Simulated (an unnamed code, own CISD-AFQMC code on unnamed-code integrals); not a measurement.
H3NSi, SMILES `N[SiH]` (excited triplet) (charge 0, multiplicity 3). This triplet is an excited state, 1.81 eV above the relaxed singlet at the level composite: frozen-core CCSD(T) with HF/cc-pVQZ and the correlation energy extrapolated as X^-3 from cc-pVTZ and cc-pVQZ, plus CCSDT(Q) minus CCSD(T) in cc-pVDZ // PBE0-D3(BJ)/def2-TZVP (unnamed code).

Z-matrix (Å, degrees):
```
N
H 1 1.0079
H 1 1.0079 2 111.57
Si 1 1.7185 2 121.31 3 -153.42
H 4 1.4995 1 116.30 2 -104.57
```
Charge 0, spin multiplicity 3.

Frozen-core energies in cc-pVDZ from the unnamed code at a geometry from PBE0-D3(BJ)/def2-TZVP; the HF reference has <S^2> = 2.01 and the T1 diagnostic is 0.021.

```json
[
 {"level": "HF", "energy (Ha)": "-345.06866", "difference from CCSDT(Q) (mHa)": "275.51"},
 {"level": "MP2", "energy (Ha)": "-345.30941", "difference from CCSDT(Q) (mHa)": "34.77"},
 {"level": "CCSD", "energy (Ha)": "-345.33583", "difference from CCSDT(Q) (mHa)": "8.34"},
 {"level": "CCSD(T)", "energy (Ha)": "-345.34277", "difference from CCSDT(Q) (mHa)": "1.40"},
 {"level": "CCSDT", "energy (Ha)": "-345.34358", "difference from CCSDT(Q) (mHa)": "0.60"},
 {"level": "phaseless AFQMC, CISD trial (own CISD-AFQMC code on the unnamed code integrals; ±0.32 mHa)", "energy (Ha)": "-345.34360", "difference from CCSDT(Q) (mHa)": "0.57"},
 {"level": "CCSDT(Q)", "energy (Ha)": "-345.34417", "difference from CCSDT(Q) (mHa)": "0.00"}
]
```
